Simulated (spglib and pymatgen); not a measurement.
EuIn2Pd in Cmcm

Space group Cmcm (No. 63); a = 4.567 Å, b = 10.536 Å, c = 7.894 Å, α = β = γ = 90.00°

| atom | site | symmetry | x | y | z |
|---|---|---|---|---|---|
| Eu | 4c | m2m | 0.0000 | 0.4346 | 0.2500 |
| In | 8f | m.. | 0.0000 | 0.1473 | 0.0532 |
| Pd | 4c | m2m | 0.0000 | 0.7165 | 0.2500 |

Question: Do the factor-group analysis of the Γ-point phonons.

Answer: Point group mmm, 8 atoms in the primitive cell, 24 modes. Γ = 4Ag + 3B1g + B2g + 4B3g + Au + 4B1u + 4B2u + 3B3u. Acoustic: B1u + B2u + B3u. IR active: 3B1u + 3B2u + 2B3u. Raman active: 4Ag + 3B1g + B2g + 4B3g. Silent: Au. (Labels as in phonopy's character tables, standard setting.)

Structure: Materials Project mp-21258, relaxed with DFT. By spglib and pymatgen, symprec 0.01 Å.
